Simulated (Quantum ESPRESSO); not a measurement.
## Input and output of a self-consistent single point for C (Fd-3m, 2 atoms in the cell) (Quantum ESPRESSO)

Method of the run: PBE, SSSP 1.1.2 efficiency (PBE) pseudopotentials (plane waves; Quantum ESPRESSO 7.5).

Input as run:

```fortran
&control
   calculation = 'scf',
   prefix = 'C',
   outdir = './tmp',
   pseudo_dir = './',
   verbosity = 'high',
   tprnfor = .true.,
   tstress = .true.,
/
&system
   ibrav = 2,
   A = 3.5848360000,
   nat = 2,
   ntyp = 1,
   ecutwfc = 45,
   ecutrho = 360,
   occupations = 'smearing',
   smearing = 'fermi-dirac',
   degauss = 0.000734986,
/
&electrons
   conv_thr = 1.0e-11,
   mixing_beta = 0.7,
/
ATOMIC_SPECIES
C     12.0110  C.pbe-n-kjpaw_psl.1.0.0.UPF
ATOMIC_POSITIONS angstrom
C     0.0000000000    0.0000000000    0.0000000000
C    -0.8962090000    0.8962090000    0.8962090000
K_POINTS automatic
12 12 12  0 0 0
```

Output, abridged:

```
     file C.pbe-n-kjpaw_psl.1.0.0.UPF: wavefunction(s)  2S 2P renormalized
     G-vector sticks info
     --------------------
     sticks:   dense  smooth     PW     G-vecs:    dense   smooth      PW
     Sum         571     283     97                 8873     3143     645

     bravais-lattice index     =            2
     lattice parameter (alat)  =       6.7744  a.u.
     unit-cell volume          =      77.7221 (a.u.)^3
     number of atoms/cell      =            2
     number of atomic types    =            1
     number of electrons       =         8.00
     number of Kohn-Sham states=            8
     kinetic-energy cutoff     =      45.0000  Ry
     charge density cutoff     =     360.0000  Ry
     scf convergence threshold =      1.0E-11
     mixing beta               =       0.7000
     number of iterations used =            8  plain     mixing
     Exchange-correlation= SLA  PW   PBX  PBC
                           (   1   4   3   4   0   0   0)

     crystal axes: (cart. coord. in units of alat)
               a(1) = (  -0.500000   0.000000   0.500000 )
               a(2) = (   0.000000   0.500000   0.500000 )
               a(3) = (  -0.500000   0.500000   0.000000 )

     reciprocal axes: (cart. coord. in units 2 pi/alat)
               b(1) = ( -1.000000 -1.000000  1.000000 )
               b(2) = (  1.000000  1.000000  1.000000 )
               b(3) = ( -1.000000  1.000000 -1.000000 )

     ./C.pbe-n-kjpaw_psl.1.0.0.UPF
     Pseudo is Projector augmented-wave + core cor, Zval =  4.0
     Shape of augmentation charge: PSQ
     Using radial grid of 1073 points,  4 beta functions with:
     Q(r) pseudized with 0 coefficients

     atomic species   valence    mass     pseudopotential
     C                 4.00    12.01100     C ( 1.00)

     48 Sym. Ops., with inversion, found (24 have fractional translation)

     point group O_h (m-3m)
     there are 10 classes
   Cartesian axes

     site n.     atom                  positions (alat units)
         1        C      tau(   1) = (   0.0000000   0.0000000   0.0000000  )
         2        C      tau(   2) = (  -0.2500000   0.2500000   0.2500000  )

   Crystallographic axes

     site n.     atom                  positions (cryst. coord.)
         1        C      tau(   1) = (  0.0000000  0.0000000  0.0000000  )
         2        C      tau(   2) = (  0.2500000  0.2500000  0.2500000  )

     number of k points=    72  Fermi-Dirac smearing, width (Ry)=  0.0007
                       cart. coord. in units 2pi/alat
        k(    1) = (   0.0000000   0.0000000   0.0000000), wk =   0.0011574
        k(    2) = (  -0.0833333   0.0833333  -0.0833333), wk =   0.0092593
        k(    3) = (  -0.1666667   0.1666667  -0.1666667), wk =   0.0092593
   [... 69 lines left out ...]

     Dense  grid:     8873 G-vectors     FFT dimensions: (  32,  32,  32)

     Smooth grid:     3143 G-vectors     FFT dimensions: (  24,  24,  24)

     Initial potential from superposition of free atoms

     starting charge       7.9999, renormalised to       8.0000

     Self-consistent Calculation

     iteration #  1     ecut=    45.00 Ry     beta= 0.70
     Davidson diagonalization with overlap

---- Real-time Memory Report at c_bands before calling an iterative solver
            52 MiB given to the printing process from OS
            14 MiB allocation reported by mallinfo(arena+hblkhd)
------------------
     ethr =  1.00E-02,  avg # of iterations =  2.7

     total energy              =     -36.85995484 Ry
     estimated scf accuracy    <       0.11045959 Ry

     iteration #  2     ecut=    45.00 Ry     beta= 0.70
     Davidson diagonalization with overlap

---- Real-time Memory Report at c_bands before calling an iterative solver
            59 MiB given to the printing process from OS
            24 MiB allocation reported by mallinfo(arena+hblkhd)
------------------
     ethr =  1.38E-03,  avg # of iterations =  1.1

     total energy              =     -36.86660723 Ry
     estimated scf accuracy    <       0.00255077 Ry

     iteration #  3     ecut=    45.00 Ry     beta= 0.70
     Davidson diagonalization with overlap

---- Real-time Memory Report at c_bands before calling an iterative solver
            60 MiB given to the printing process from OS
            24 MiB allocation reported by mallinfo(arena+hblkhd)
------------------
     ethr =  3.19E-05,  avg # of iterations =  2.6

     total energy              =     -36.86691125 Ry
     estimated scf accuracy    <       0.00006828 Ry

   [... 2 blocks of this kind left out ...]

     iteration #  6     ecut=    45.00 Ry     beta= 0.70
     Davidson diagonalization with overlap

---- Real-time Memory Report at c_bands before calling an iterative solver
            60 MiB given to the printing process from OS
            24 MiB allocation reported by mallinfo(arena+hblkhd)
------------------
     ethr =  1.47E-10,  avg # of iterations =  2.0

     total energy              =     -36.86691542 Ry
     estimated scf accuracy    <          8.5E-11 Ry

     iteration #  7     ecut=    45.00 Ry     beta= 0.70
     Davidson diagonalization with overlap

---- Real-time Memory Report at c_bands before calling an iterative solver
            60 MiB given to the printing process from OS
            24 MiB allocation reported by mallinfo(arena+hblkhd)
------------------
     ethr =  1.06E-12,  avg # of iterations =  2.0

     End of self-consistent calculation

          k = 0.0000 0.0000 0.0000 (   411 PWs)   bands (ev):

    -8.1980  13.0781  13.0781  13.0781  18.6392  18.6392  18.6392  26.0625

     occupation numbers
     1.0000   1.0000   1.0000   1.0000   0.0000   0.0000   0.0000   0.0000

          k =-0.0833 0.0833-0.0833 (   390 PWs)   bands (ev):

    -8.0077  11.8671  12.7612  12.7612  19.0550  19.0550  19.3354  26.2387

     occupation numbers
     1.0000   1.0000   1.0000   1.0000   0.0000   0.0000   0.0000   0.0000

   [... 70 blocks of this kind left out ...]

     the Fermi energy is    15.4857 ev

!    total energy              =     -36.86691542 Ry
     estimated scf accuracy    <          4.7E-12 Ry
     smearing contrib. (-TS)   =       0.00000000 Ry
     internal energy E=F+TS    =     -36.86691542 Ry

     The total energy is F=E-TS. E is the sum of the following terms:
     one-electron contribution =       8.29789110 Ry
     hartree contribution      =       1.95595299 Ry
     xc contribution           =      -9.35036516 Ry
     ewald contribution        =     -25.44558927 Ry
     one-center paw contrib.   =     -12.32480509 Ry
      -> PAW hartree energy AE =      17.74496261 Ry
      -> PAW hartree energy PS =     -17.72872932 Ry
      -> PAW xc energy AE      =     -21.03552626 Ry
      -> PAW xc energy PS      =       8.69448788 Ry
      -> total E_H with PAW    =       1.97218629 Ry
      -> total E_XC with PAW   =     -21.69140353 Ry

     convergence has been achieved in   7 iterations

     Forces acting on atoms (cartesian axes, Ry/au):

     atom    1 type  1   force =     0.00000000    0.00000000    0.00000000
     atom    2 type  1   force =    -0.00000000   -0.00000000   -0.00000000

     Total force =     0.000000     Total SCF correction =     0.000000

          total   stress  (Ry/bohr**3)                   (kbar)     P=      -44.41
  -0.00030189   0.00000000  -0.00000000          -44.41        0.00       -0.00
   0.00000000  -0.00030189   0.00000000            0.00      -44.41        0.00
  -0.00000000   0.00000000  -0.00030189           -0.00        0.00      -44.41

   JOB DONE.
```

The run converged in 7 iterations.

The starting cell has typed, rounded lattice constants, without a prior relaxation at this level. Its lattice was rescaled by up to half a per cent. With a pressure of about -4 GPa the cell is away from its equilibrium volume at this level.
